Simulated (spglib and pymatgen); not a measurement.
```
Eu(Ge3Pt)4
1.0
   -4.40896     4.40896     4.40896
    4.40896    -4.40896     4.40896
    4.40896     4.40896    -4.40896
Eu Ge Pt
1 12 4
Direct
  0.00000   0.00000   0.00000
  0.35353   0.50454   0.15101
  0.64647   0.49546   0.84899
  0.35353   0.20252   0.84899
  0.64647   0.79748   0.15101
  0.15101   0.35353   0.50454
  0.84899   0.64647   0.49546
  0.84899   0.35353   0.20252
  0.15101   0.64647   0.79748
  0.50454   0.15101   0.35353
  0.49546   0.84899   0.64647
  0.20252   0.84899   0.35353
  0.79748   0.15101   0.64647
  0.50000   0.00000   0.00000
  0.00000   0.50000   0.00000
  0.50000   0.50000   0.50000
  0.00000   0.00000   0.50000
```

Problem. Give the reciprocal lattice vectors (with 2π) and the volume of the Brillouin zone.

Solution. rows in 1/Å:
```
0.0000  0.7125  0.7125
0.7125  0.0000  0.7125
0.7125  0.7125  0.0000
```

Zone volume 0.7236 Å⁻³.

Problem. How many irreducible k-points remain of a Γ-centred 7×7×7 mesh, with time reversal?

Solution. 24 of 343.

Problem. Give a standard band path and its points in this reciprocal basis.

Solution. This is not unique; one that fits is the path of Hinuma et al. (seekpath, lattice type cI1): Γ–H, H–N, N–Γ, Γ–P, P–H, P–N.

| point | k1 | k2 | k3 |
|---|---|---|---|
| Γ | 0.0000 | 0.0000 | 0.0000 |
| H | 0.5000 | -0.5000 | 0.5000 |
| N | 0.0000 | 0.0000 | 0.5000 |
| P | 0.2500 | 0.2500 | 0.2500 |

Coordinates from mp-1184807 of the Materials Project (computed, not measured). (spglib and pymatgen; tolerance 0.01 Å.)
